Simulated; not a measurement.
Process, species as SMILES: C(#CC)C → C1[C@H]2C[C@H]21

Quantity: isomerisation energy (electronic), in kcal/mol. Conventions: LANL2DZ all-electron up to Ne; 6-311+G** with 5d; dispersion terms only where a functional's name holds one; non-relativistic; six Cartesian d functions in 6-31G* and its kin unless marked 5d; spin-orbit terms left out; valence correlation only. CBS(X,Y): correlation extrapolated as X^-3; Hartree-Fock from the larger set. The bracket is a focal-point correction in the basis named. Ab initio and DFT rows: single points at B3LYP-D3(BJ) geometries.

Coupled cluster is a level with limits of its own, used here on species with T1 under 0.025 (0.045 for open shells) and stable references: RI-MP2/CBS(cc-pVTZ,cc-pVQZ)+[CCSD(T)-MP2]/cc-pVTZ.

Value to compare with, RI-MP2/CBS(cc-pVTZ,cc-pVQZ)+[CCSD(T)-MP2]/cc-pVTZ: 18.0 kcal/mol.

| level | program | isomerisation energy (electronic) (kcal/mol) | difference |
|---|---|---|---|
| B3LYP/STO-3G | unnamed code | 20.4 | 2.4 |
| B3LYP/3-21G | unnamed code | 34.5 | 16.5 |
| B3LYP/LANL2DZ | unnamed code | 32.3 | 14.3 |
| B3LYP/6-31G | unnamed code | 31.3 | 13.3 |
| B3LYP/6-31G* | unnamed code | 19.3 | 1.3 |
| B3LYP/6-31+G* | unnamed code | 20.1 | 2.1 |
| B3LYP/6-31G** | unnamed code | 18.8 | 0.8 |
| B3LYP/def2-SVP | unnamed code | 17.9 | -0.1 |
| B3LYP/cc-pVDZ | unnamed code | 18.9 | 0.9 |
| B3LYP/6-311+G** | unnamed code | 22.4 | 4.4 |
| B3LYP/def2-TZVPD | unnamed code | 22.1 | 4.1 |

Among the 10 habitual levels, B3LYP/3-21G lies farthest from RI-MP2/CBS(cc-pVTZ,cc-pVQZ)+[CCSD(T)-MP2]/cc-pVTZ (16.5 kcal/mol) and B3LYP/def2-SVP nearest (-0.1); 9 of 10 lie above it, and their mean absolute difference is 5.6 kcal/mol, the median 2.2. One case shows no general order.

The sets are all those run for this method; runs whose electronic state is in doubt are left out.
